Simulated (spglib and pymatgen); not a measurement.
This cell was written in a non-standard basis with a shifted origin.

```cif
data_CoGa2Zr6
_chemical_formula_sum 'Co1 Ga2 Zr6'
_space_group_name_H-M_alt 'P 1'
_space_group_IT_number 1
_cell_length_a 8.51575
_cell_length_b 7.82657
_cell_length_c 8.51575
_cell_angle_alpha 23.209
_cell_angle_beta 54.714
_cell_angle_gamma 62.643
loop_
_space_group_symop_operation_xyz
  'x, y, z'
loop_
_atom_site_label
_atom_site_type_symbol
_atom_site_fract_x
_atom_site_fract_y
_atom_site_fract_z
_atom_site_occupancy
Co1 Co 0.69164 0.74104 0.49310 1
Ga1 Ga 0.35831 0.57437 0.32643 1
Ga2 Ga 0.02497 0.90770 0.65976 1
Zr1 Zr 0.09679 0.74104 0.08795 1
Zr2 Zr 0.28649 0.33589 0.89825 1
Zr3 Zr 0.93999 0.48939 0.74475 1
Zr4 Zr 0.44329 0.24104 0.24145 1
Zr5 Zr 0.69164 0.14619 0.49310 1
Zr6 Zr 0.69164 0.99269 0.99310 1
```

Question: What is the symmetry of this crystal? Give space group, standard cell and sites.

Answer: Hexagonal, point group -6m2, Pearson symbol hP9; the primitive cell holds 9 atoms. Sites, in one of the equivalent choices of origin:

Space group P-62m (No. 189); a = b = 7.827 Å, c = 3.356 Å, α = β = 90.00°, γ = 120.00°

```
atom  site  symmetry       x       y       z
----  ----  --------  ------  ------  ------
Zr      3f       m2m  0.0000  0.2483  0.0000
Zr      3g       m2m  0.4051  0.4051  0.5000
Ga      2c      -6..  0.3333  0.6667  0.0000
Co      1b      -62m  0.0000  0.0000  0.5000
```

The structure is the DFT-relaxed one (GGA, GGA+U or r2SCAN) of Materials Project entry mp-22167. By spglib and pymatgen, symprec 0.01 Å.
